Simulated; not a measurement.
# SiSn2 (model cell, started as cuprite): following an unstable mode, part 2 of 2

Which phase does SiSn2 (model cell, started as cuprite) fall into along its unstable mode, and how much energy does it gain?

DFT PBEsol, scalar-relativistic, plane waves, PAW.

So far, highest frequency on the path or at a solved wavevector (cm⁻¹): step 2 (response at finite wavevector) 363. Also lowest frequency on the path (cm⁻¹): step 2 -108.

The structure was built from a prototype and need not be the compound's stable phase.

**5. Energy along the mode, all amplitudes (two of the runs are shown above)**

An imaginary frequency means negative curvature, so the energy should fall and then rise again as anharmonic terms take over.

This step gave:

```
depth at the lowest point sampled  : 194.2 meV/atom
largest atomic shift at that point : 0.6 Å
```

Energy from the parent against largest atomic shift:

| largest atomic shift (Å) | energy from the parent (meV/atom) |
| --- | --- |
| 0.000 | 0 |
| 0.040 | -3.03 |
| 0.080 | -11.7 |
| 0.140 | -33.8 |
| 0.220 | -75.2 |
| 0.320 | -134 |
| 0.450 | -192 |
| 0.600 | -194 |

Displacement at unit largest shift by atom:

| atom | x (Å) | y (Å) | z (Å) | size |
| --- | --- | --- | --- | --- |
| Si1 | 0.570 | 0.570 | -0.570 | 0.987 |
| Si2 | -0.570 | -0.570 | 0.570 | 0.987 |
| Si3 | 0.570 | 0.570 | -0.570 | 0.987 |
| Si4 | -0.570 | -0.570 | 0.570 | 0.987 |
| Sn5 | -0.265 | -0.265 | 0.927 | 1.000 |
| Sn6 | 0.265 | 0.265 | -0.927 | 1.000 |
| Sn7 | 0.396 | 0.396 | -0.396 | 0.686 |
| Sn8 | -0.396 | -0.396 | 0.396 | 0.686 |
| Sn9 | -0.927 | -0.265 | 0.265 | 1.000 |
| Sn10 | 0.927 | 0.265 | -0.265 | 1.000 |
| Sn11 | -0.265 | -0.927 | 0.265 | 1.000 |
| Sn12 | 0.265 | 0.927 | -0.265 | 1.000 |

The lowest of the steps tried is the last one, at 0.6 Å, 194 meV/atom below the parent; the bottom of the well need not coincide with a step.

**6. Relaxation from the frozen mode**

Starting from the lowest point found, all atoms and the cell are let go, so that strain and other modes of the same symmetry can join in.

input.yaml

```yaml
crystal:
  lattice:
    - [5.7670116997, 5.7670116997, 0.0]
    - [5.7670116997, 0.0, 5.7670116997]
    - [5.7670116997, 0.0, -5.7670116997]
  atoms:
    - { symbol: Si, position: [0.0592601186, -0.0296300593, 0.0296300593] }
    - { symbol: Si, position: [-0.0592601186, 0.5296300593, 0.4703699407] }
    - { symbol: Si, position: [0.5592601186, 0.2203699407, 0.7796300593] }
    - { symbol: Si, position: [0.4407398814, 0.7796300593, 0.2203699407] }
    - { symbol: Sn, position: [0.2224020908, 0.1732209398, 0.8267790602] }
    - { symbol: Sn, position: [0.2775979092, 0.5767790602, 0.4232209398] }
    - { symbol: Sn, position: [0.7912460611, 0.1043769695, 0.8956230305] }
    - { symbol: Sn, position: [0.7087539389, 0.6456230305, 0.3543769695] }
    - { symbol: Sn, position: [0.2224020908, 0.6043769695, 0.8267790602] }
    - { symbol: Sn, position: [0.2775979092, 0.1456230305, 0.4232209398] }
    - { symbol: Sn, position: [0.6535581205, 0.1732209398, 0.3956230305] }
    - { symbol: Sn, position: [0.8464418795, 0.5767790602, 0.8543769695] }
kpoints:
  mp_grid: { grid: [6, 6, 6] }
hamiltonian:
  xc: pbesol
scf:
  occupations: { method: methfessel_paxton, width: 0.2 }
output:
  forces: true
  stress: true
  eigenvalues: true
  write_density: true
  write_potential: true
  elf: true
  volumetric_format: npy
relax:
  adjacent_minimum: "off"
  f_tol: 0.002
  max_steps: 120
  cell: { stress_tol: 0.03 }
```

Launch:

```
$ dft run input.yaml --threads 8 --pin off --max-ram 14336MiB --backend cpu --events-out ev --progress --plain --runs-dir out
```

Numbers of over 12 decimals in the logs are rounded to 6 here.

Output:

```text
[...]
Crystal: 12 atoms, lattice volume = 383.603 Å³
Basis set: ecut = 420 eV, 7583 PW (Γ), exchange–correlation on 120×120×120 points (8 copies of the dense FFT grid, shifted against one another)
Bands: 77, of which v1, the nominal top of the filled ones, is band 64 counted from 1 (63 counted from 0)
Symmetry: 12 space group operations
[...]
k-points: 32 of 216
[...]
SCF iter   1: F=—  HF=-50076.754637 eV  |F-HF|=—  |Δ(HF+E_count)|=         —  Δρ=3.30e-3  dr2=8.53e-2  ethr=1.77e-3  ⟨swp⟩=7.0  Hψ=9758  notcnv=0
[...]
SCF iter   7: F=-50076.739743 eV  HF=-50076.739743 eV  |F-HF|=5.57e-9  |Δ(HF+E_count)|=   1.45e-7  S|Δr|=    0.00e0  Δρ=2.24e-6  dr2=2.72e-8  ethr=7.81e-11  ⟨swp⟩=16.8  Hψ=20658  notcnv=0
SCF 1 converged in 7 iterations: F = -50076.739743 eV  dr2 = 2.72e-8
[...]
relax step   1: F+E_penalty+E_count = -50076.73974308 eV  Δ(F+E_penalty+E_count) = +0.000e0 eV  max|allowed force component| = 1.800e0 eV/Å  Δτ_max = 0.0000 Å  P = -1.834 GPa  Ω = 383.603 Å³  (7 SCF iters, dr2 threshold 1.00e-7 eV, accepted)
Crystal: 12 atoms, lattice volume = 349.185 Å³
Basis set: ecut = 420 eV, 6801 PW (Γ), exchange–correlation on 120×120×120 points (8 copies of the dense FFT grid, shifted against one another)
[...]
SCF iter   7: F=-50078.089542 eV  HF=-50078.089542 eV  |F-HF|=2.68e-7  |Δ(HF+E_count)|=   9.36e-7  S|Δr|=    0.00e0  Δρ=9.87e-6  dr2=1.01e-6  ethr=9.37e-10  ⟨swp⟩=13.8  Hψ=21460  notcnv=0
SCF 2 converged in 7 iterations: F = -50078.089542 eV  dr2 = 1.01e-6
relax step   2: F+E_penalty+E_count = -50078.08954158 eV  Δ(F+E_penalty+E_count) = -1.350e0 eV  max|allowed force component| = 8.106e-1 eV/Å  Δτ_max = 0.1949 Å  P = +0.439 GPa  Ω = 349.185 Å³  energy of the carried Pulay correction = +5.673e-3 eV  (7 SCF iters, dr2 threshold 1.20e-6 eV, accepted)
Crystal: 12 atoms, lattice volume = 343.345 Å³
Basis set: ecut = 420 eV, 6657 PW (Γ), exchange–correlation on 120×120×120 points (8 copies of the dense FFT grid, shifted against one another)
[...]
SCF iter   7: F=-50078.759548 eV  HF=-50078.759548 eV  |F-HF|=9.58e-8  |Δ(HF+E_count)|=   2.10e-7  S|Δr|=    0.00e0  Δρ=5.45e-6  dr2=2.43e-7  ethr=9.37e-10  ⟨swp⟩=13.8  Hψ=20481  notcnv=0
SCF 3 converged in 7 iterations: F = -50078.759548 eV  dr2 = 2.43e-7
relax step   3: F+E_penalty+E_count = -50078.75954751 eV  Δ(F+E_penalty+E_count) = -6.700e-1 eV  max|allowed force component| = 1.017e0 eV/Å  Δτ_max = 0.1945 Å  P = +0.355 GPa  Ω = 343.345 Å³  energy of the carried Pulay correction = +6.689e-3 eV  (7 SCF iters, dr2 threshold 1.20e-6 eV, accepted)
[...]
relax step   4: F+E_penalty+E_count = -50079.39228641 eV  Δ(F+E_penalty+E_count) = -6.327e-1 eV  max|allowed force component| = 7.097e-1 eV/Å  Δτ_max = 0.1947 Å  P = +0.765 GPa  Ω = 336.686 Å³  energy of the carried Pulay correction = +7.868e-3 eV  (7 SCF iters, dr2 threshold 1.20e-6 eV, accepted)
[...]
relax step   5: F+E_penalty+E_count = -50079.48155776 eV  Δ(F+E_penalty+E_count) = -8.927e-2 eV  max|allowed force component| = 1.514e0 eV/Å  Δτ_max = 0.1965 Å  P = +0.937 GPa  Ω = 336.602 Å³  energy of the carried Pulay correction = +7.883e-3 eV  (7 SCF iters, dr2 threshold 1.20e-6 eV, accepted)
[...]
relax step   6: F+E_penalty+E_count = -50079.84908903 eV  Δ(F+E_penalty+E_count) = -3.675e-1 eV  max|allowed force component| = 3.123e-1 eV/Å  Δτ_max = 0.1945 Å  P = -0.296 GPa  Ω = 344.381 Å³  energy of the carried Pulay correction = +6.508e-3 eV  (7 SCF iters, dr2 threshold 1.20e-6 eV, accepted)
[...]
relax step   7: F+E_penalty+E_count = -50079.89436564 eV  Δ(F+E_penalty+E_count) = -4.528e-2 eV  max|allowed force component| = 2.863e-2 eV/Å  Δτ_max = 0.0696 Å  P = -0.056 GPa  Ω = 343.709 Å³  energy of the carried Pulay correction = +6.625e-3 eV  (6 SCF iters, dr2 threshold 1.20e-6 eV, accepted)
[...]
relax step   8: F+E_penalty+E_count = -50079.89511589 eV  Δ(F+E_penalty+E_count) = -7.503e-4 eV  max|allowed force component| = 3.083e-3 eV/Å  Δτ_max = 0.0067 Å  P = +0.016 GPa  Ω = 343.291 Å³  energy of the carried Pulay correction = +6.698e-3 eV  (6 SCF iters, dr2 threshold 5.12e-8 eV, accepted)
[...]
relax step   9: F+E_penalty+E_count = -50079.89511782 eV  Δ(F+E_penalty+E_count) = -1.927e-6 eV  max|allowed force component| = 9.077e-4 eV/Å  Δτ_max = 0.0021 Å  P = -0.001 GPa  Ω = 343.514 Å³  energy of the carried Pulay correction = +6.659e-3 eV  (7 SCF iters, dr2 threshold 5.94e-10 eV, accepted)
Basis set: ecut = 420 eV, 6741 PW (Γ), exchange–correlation on 108×108×108 points (8 copies of the dense FFT grid, shifted against one another)
[...]
SCF iter   6: F=-50079.889768 eV  HF=-50079.889768 eV  |F-HF|=2.91e-11  |Δ(HF+E_count)|=  7.28e-12  S|Δr|=    0.00e0  Δρ=5.95e-8  dr2=3.81e-11  ethr=1.00e-12  ⟨swp⟩=8.7  Hψ=12250  notcnv=0
SCF 10 converged in 6 iterations: F = -50079.889768 eV  dr2 = 3.81e-11
relax step  10: F+E_penalty+E_count = -50079.88976812 eV  Δ(F+E_penalty+E_count) = +5.350e-3 eV  max|allowed force component| = 1.171e-3 eV/Å  Δτ_max = 0.0000 Å  P = -0.010 GPa  Ω = 343.514 Å³  stress off target by 1.17e-2 GPa  SCF on the basis re-selected at this cell (its energy is not comparable with the rows above)  (6 SCF iters)
basis re-selected at this cell: Δ(F+E_penalty+E_count) = +5.350e-3 eV, ΔP = -0.009 GPa vs the last step (what re-selecting the basis moved, of the pressure what is left beyond the Pulay correction that the steps carried, after the strain that the cell walked since its last selection, with what the two solves' SCF thresholds leave and, on support functions, any second-order correction that the steps lacked; it is no measure of the basis error at this ecutwfc). The dense FFT grid was sized anew with the basis: this SCF ran on 54×54×54 points, the steps before it on 60×60×60, so part of this shift can come from that change (see relax.cell in the input reference). [rest of the remark cut]
SCF converged after 6 iterations
[...]
Free energy (F): -50079.889768 eV
[...]
Internal energy: -50079.887093 eV  (E = F + TS)
E sigma→0 (E₀):  -50079.889099 eV
Entropy (-TS):   -0.002675 eV (-0.223 meV/atom)
Fermi energy:    7.650587 eV
[...]
--- Forces (eV/Å), atoms counted from 1 ---
  atom   1  Si     0.00012884     0.00012884    -0.00012884
  atom   2  Si     0.00068589     0.00068589    -0.00068589
  atom   3  Si    -0.00068589    -0.00068589     0.00068589
  atom   4  Si    -0.00012884    -0.00012884     0.00012884
  atom   5  Sn    -0.00028658    -0.00028658    -0.00117118
  atom   6  Sn     0.00028658     0.00028658     0.00117118
  atom   7  Sn     0.00096587     0.00096587    -0.00096587
  atom   8  Sn    -0.00096587    -0.00096587     0.00096587
  atom   9  Sn     0.00117118    -0.00028658     0.00028658
  atom  10  Sn    -0.00117118     0.00028658    -0.00028658
  atom  11  Sn    -0.00028658     0.00117118     0.00028658
  atom  12  Sn     0.00028658    -0.00117118    -0.00028658
  max |Σ_I F_I| component: 4.47e-17 eV/Å
--- Stress (GPa, compression-positive) ---
       -0.009841       0.001853      -0.001853
        0.001853      -0.009841      -0.001853
       -0.001853      -0.001853      -0.009841
  P = ⅓ Tr σ = -0.0098 GPa (-0.098 kbar)
--- Band table (eV; the first three rows and the last of 32) ---
  k-point 0: bands = [... 60 lower, 7.4553, 7.4553, 7.6350, 8.7090, 8.7358, 8.7358, 8.8887, 9.5729, ... 9 higher]
  k-point 1: bands = [... 60 lower, 7.0784, 7.3993, 7.6403, 8.2969, 8.6483, 8.7137, 9.2099, 9.2936, ... 9 higher]
  k-point 2: bands = [... 60 lower, 6.4866, 7.0977, 7.2146, 7.8091, 8.2449, 8.6947, 8.7311, 9.0372, ... 9 higher]
  k-point 31: bands = [... 60 lower, 6.3133, 6.3133, 7.1453, 7.1453, 7.7353, 7.9536, 7.9536, 8.6866, ... 9 higher]
--- Relaxed structure (9 steps of the walk, 9 accepted, 1 SCFs on fresh bases) ---
  F+E_penalty+E_count = -50079.88976812 eV   max|allowed force component| = 1.171e-3 eV/Å   (the final SCF, on the basis selected at the relaxed cell)
  cell:  # Å, volume = 343.5139 Å³
    - [5.527734, 5.527734, 0.062235]
    - [5.589970, -1.3877787807814457e-17, 5.589970]
    - [5.527734, -0.062235, -5.527734]
  atoms:
    - { symbol: Si, position: [0.129353, -0.064676, 0.064676] }
    - { symbol: Si, position: [-0.00182171, 0.500911, 0.499089] }
    - { symbol: Si, position: [0.501822, 0.249089, 0.750911] }
    - { symbol: Si, position: [0.370647, 0.814676, 0.185324] }
    - { symbol: Sn, position: [0.185612, 0.162356, 0.837644] }
    - { symbol: Sn, position: [0.314388, 0.587644, 0.412356] }
    - { symbol: Sn, position: [0.776423, 0.111788, 0.888212] }
    - { symbol: Sn, position: [0.723577, 0.638212, 0.361788] }
    - { symbol: Sn, position: [0.185612, 0.652033, 0.837644] }
    - { symbol: Sn, position: [0.314388, 0.097967, 0.412356] }
    - { symbol: Sn, position: [0.675289, 0.162356, 0.347967] }
    - { symbol: Sn, position: [0.824711, 0.587644, 0.902033] }
```

The job ended after 100 s (8 threads of Arm Neoverse V2, shared host; peak memory 2 GiB).

Step by step:

| step | energy less that of the first step (eV) | largest force component (eV/Å) | pressure (GPa) | volume (Å³) |
| --- | --- | --- | --- | --- |
| 1 | 0.0000 | 1.7997 | -1.83 | 383.60 |
| 2 | -1.3498 | 0.8106 | 0.44 | 349.19 |
| 3 | -2.0198 | 1.0168 | 0.36 | 343.35 |
| 4 | -2.6525 | 0.7097 | 0.77 | 336.69 |
| 5 | -2.7418 | 1.5135 | 0.94 | 336.60 |
| 6 | -3.1093 | 0.3123 | -0.30 | 344.38 |
| 7 | -3.1546 | 0.0286 | -0.06 | 343.71 |
| 8 | -3.1554 | 0.0031 | 0.02 | 343.29 |
| 9 | -3.1554 | 0.0009 | 0.00 | 343.51 |
| 10* | -3.1500 | 0.0012 | -0.01 | 343.51 |

Relaxation steps marked * repeat the geometry before them on a plane-wave basis chosen anew for their cell, so energy and pressure can jump there.

The run keeps the 12 symmetry operations that it works with, so distortions that break them were not tested.

| conventional cell, symmetrised | before | after | change |
| --- | --- | --- | --- |
| a (Å) | 8.156 | 7.905 | -3.1 % |
| b (Å) | 8.156 | 7.905 | -3.1 % |
| c (Å) | 19.978 | 19.041 | -4.7 % |
| volume (Å³/atom) | 31.97 | 28.63 | -10.5 % |

The atoms that moved most (Å, as changes of fractional coordinates times the final cell):

| atom | dx | dy | dz | length |
| --- | --- | --- | --- | --- |
| Si1 | 0.385 | 0.385 | -0.385 | 0.667 |
| Si4 | -0.385 | -0.385 | 0.385 | 0.667 |
| Si2 | 0.316 | 0.316 | -0.316 | 0.547 |
| Si3 | -0.316 | -0.316 | 0.316 | 0.547 |
| Sn12 | 0.204 | -0.123 | -0.204 | 0.314 |
| Sn10 | -0.123 | 0.204 | -0.204 | 0.314 |
| Sn11 | -0.204 | 0.123 | 0.204 | 0.314 |
| Sn6 | 0.204 | 0.204 | 0.123 | 0.314 |

Final coordinates:

```xyz
12
Lattice="5.5277 5.5277 0.0622 5.5900 0.0000 5.5900 5.5277 -0.0622 -5.5277" Properties=species:S:1:pos:R:3 pbc="T T T"
Si    0.7110    0.7110   -0.7110
Si    5.5488   -0.0411    0.0411
Si    8.3172    2.7272   -2.7272
Si    7.6273    2.0373    3.5527
Sn    6.5639    0.9739   -3.7112
Sn    7.3022    1.7122    1.0251
Sn    9.8266    4.2366   -4.2366
Sn    9.5672    3.9772    1.6127
Sn    9.3011    0.9739   -0.9739
Sn    4.5649    1.7122   -1.7122
Sn    6.5639    3.7112   -0.9739
Sn   12.8299    4.5026   -1.6500
```

Numbers from this step:

```
pressure        : -0.009841 GPa
volume per atom : 28.63 Å³
```

Valence density in the ac plane of the conventional cell at fractional y = 0.000, with atoms of Si and Sn within 0.2 Å of it. It is the smooth field of the valence electrons, not physical close to the nuclei.

Ten steps, logarithmic in the rise over the least value, from '_' (0 e/Å³) to '@' (12 e/Å³), each cell a mean:
```
----::..____________________________..::::--
..::--::......__________________....::::::..
::::::::::::::....________....::::::::::::::
................::::::::::::................
++==::..........--++%%%%##==::........::--++
@@%%++::..____..--**%%@@##==::..____..--**@@
**++--..________..::----::..________..::==**
--::::..______________________________..::--
::::::....__________________________..::::::
::::::::......________________......::::::::
......::::::::....__________..::::::::::....
____....::::::....________....::::::::..____
____....::::::....________....::::::::....__
::::::::::::::....__________....::::::::::::
..::::::....____________________....::::::::
::::::..____________________________..::::::
--::::..______________________________..::--
%%**--..________..--====--::..______..::++##
@@%%==::..____..--**@@@@%%==::..____..--**@@
==--::..........::++####**--::..........::==
..........::::................::::..........
::::::::::::::....__________....::::::::::::
..::::::....____________________....::::::..
----::..____________________________..::::--
```
Columns run along a (7.9 Å), rows up along c (19.0 Å), edges of the conventional cell, whose origin can differ from the input's. Atoms in or near the plane, at fractional coordinates: Si at (0.00, 0.06), Si at (0.00, 0.63), Si at (0.00, 0.37), Si at (0.00, 0.94), Sn at (0.50, 0.78), Sn at (0.50, 0.22), Sn at (0.00, 0.24), Sn at (0.00, 0.76).

ELF in the ac plane of the conventional cell at fractional y = 0.000, with atoms of Si and Sn within 0.2 Å of it. It is the smooth field of the valence electrons, not physical close to the nuclei.

Ten even steps from '_' (0.02) to '@' (0.82), each cell a mean:
```
%%%%##++--..____________________..::==##%%%%
==++%%%%**==--::....______..::----++##@@##==
++**##**==----==--::....::--==----==++####++
::::::----====****++==--==++**++==------::::
--======----==++==::....::--++++==--======--
__..--==--::::----::____..------::--====::__
::--====::....::------------::..__::--==--::
@@%%##++::________........________..==**%%@@
****%%%%++::..__________________..==##%%##**
++##@@%%**==--::....______..::----++##@@%%++
====++====----==--::..__..::==------==++++==
__..::--==++++**==::____..--++**++++==::..__
....::--====++++==::____..--++++++====--....
++****++==--------....__..::------==++****++
++**@@%%**==--::..________....::--++##@@%%++
####%%##==::____________________..--**%%%%##
####**==::______....::::::..______..--**####
..::--==--....::--------------....::------..
__..--====::--==--::____..------::--====::__
======------++**==--::..::==++++==----======
::----------==++++==----==++++====----------
++##%%##++==------::......::------==**%%%%++
==++%%%%**==::::..________....::--++##%%**==
@@@@%%++::________________________..--**@@@@
```
Columns run along a (7.9 Å), rows up along c (19.0 Å), edges of the conventional cell, whose origin can differ from the input's. Atoms in or near the plane, at fractional coordinates: Si at (0.00, 0.06), Si at (0.00, 0.63), Si at (0.00, 0.37), Si at (0.00, 0.94), Sn at (0.50, 0.78), Sn at (0.50, 0.22), Sn at (0.00, 0.24), Sn at (0.00, 0.76).

Electrostatic potential energy in the ac plane of the conventional cell at fractional y = 0.000, with atoms of Si and Sn within 0.2 Å of it. With pseudopotentials it is smooth inside the atoms' cores, unlike the true potential.

Ten even steps from '0' (-33 eV) to '9' (12 eV), each cell a mean:
```
2479999999999999999853
0058999999999999998720
5688888899999988788876
9999888898778898889999
6678999865786589999866
9857999866897579998669
7668999998777899999766
7789999999999999999987
0158999999999999999730
1268999999999999998741
8898877899999988778888
9998888899999998888999
9998878899999998888999
7888878899999998788887
0168999999999999999730
1268999999999999999841
7889999999999999999987
7668999987666799999757
9857999866998579998669
6789999876776689999876
9999888899888998888999
3578888899999998888864
0058999999999999998720
4689999999999999999875
```
Columns run along a (7.9 Å; values clipped at the 3rd and 97th percentile), rows up along c (19.0 Å), edges of the conventional cell, whose origin can differ from the input's. Atoms in or near the plane, at fractional coordinates: Si at (0.00, 0.06), Si at (0.00, 0.63), Si at (0.00, 0.37), Si at (0.00, 0.94), Sn at (0.50, 0.78), Sn at (0.50, 0.22), Sn at (0.00, 0.24), Sn at (0.00, 0.76).

The distorted start has space group R-3m; the relaxation ends in R-3m.

**7. Summary of results**

* unstable mode of the parent: q = (-0.5, -0.5, -0.5), 108i cm⁻¹
* depth at the lowest point sampled: 194 meV/atom
* largest atomic shift at that point: 0.6 Å
* space group reached (within 0.01 Å): R-3m
* energy gained over the parent (first relaxation, on the mesh of the frozen mode): 457 meV/atom
* volume per atom, phase reached: 28.6 Å³

What this shows: Along this mode the structure falls into R-3m, 457 meV/atom below the parent. At the parent's cell the well is 194.2 meV/atom deep on the steps tried, with its lowest point at a shift of 0.6 Å. That is the last step tried, so the steps alone don't bracket the bottom of the well. Relaxing atoms and cell changes the gain by +262.56 meV/atom against the lowest step (energies at zero smearing). The modes of the phase reached were not computed on this path. Of the 5 patterns followed to their end from this parent, this one ends 72.3 meV/atom above the lowest, I4_1/amd. Each path keeps the symmetry of its pattern, so a lower phase may lie along a pattern not tried. With no gap, or one that is small against the smearing, the frequencies hang on the k mesh and the smearing, most of all near Kohn anomalies. The volume moved by more than a tenth on the k mesh of the start, so the energy gain is rough. Spin-orbit coupling is left out, which can matter for the heavy elements here. The starting cell was built on a prototype and not taken from a measurement, so the phase need not exist.

[Logs are printed without paths, hosts, clocks, repeated set-up lines and the standing remarks that a program may print on its own settings, such as how far it seeks lower states.]

[Hosts, paths, dates, database ids (printed as entryN), source tags and the programs' standing remarks are cut or masked in the printed files.]
